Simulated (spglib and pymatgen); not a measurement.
**BiH(SeO3)2: a form to analyse**

```
CELL_PARAMETERS angstrom
      2.85731    -3.63357     0.00000
      2.85731     3.63357     0.00000
     -0.05795     0.00000    16.45441
ATOMIC_POSITIONS crystal
  Bi 0.99830 0.44210 0.91140
  Bi 0.44210 0.99830 0.41140
  H  0.17540 0.25360 0.12610
  H  0.25360 0.17540 0.62610
  Se 0.47520 0.99040 0.06250
  Se 0.99040 0.47520 0.56250
  Se 0.61420 0.85140 0.79480
  Se 0.85140 0.61420 0.29480
  O  0.15820 0.85100 0.00880
  O  0.85100 0.15820 0.50880
  O  0.62770 0.31870 0.01430
  O  0.31870 0.62770 0.51430
  O  0.31430 0.14250 0.14890
  O  0.14250 0.31430 0.64890
  O  0.23670 0.73470 0.80370
  O  0.73470 0.23670 0.30370
  O  0.72910 0.76870 0.89350
  O  0.76870 0.72910 0.39350
  O  0.66690 0.23070 0.81210
  O  0.23070 0.66690 0.31210
```

Task: Give the reciprocal lattice vectors (with 2π) and the volume of the Brillouin zone.

Result: rows in 1/Å:
```
 1.0995  -0.8646   0.0039
 1.0995   0.8646   0.0039
 0.0000   0.0000   0.3819
```

Zone volume 0.7260 Å⁻³.

Task: How many irreducible k-points remain of a Γ-centred 10×10×4 mesh, with time reversal?

Result: 117 of 400.

The structure is the DFT-relaxed one (GGA, GGA+U or r2SCAN) of Materials Project entry mp-1106073. Analysis: spglib and pymatgen, 0.01 Å.
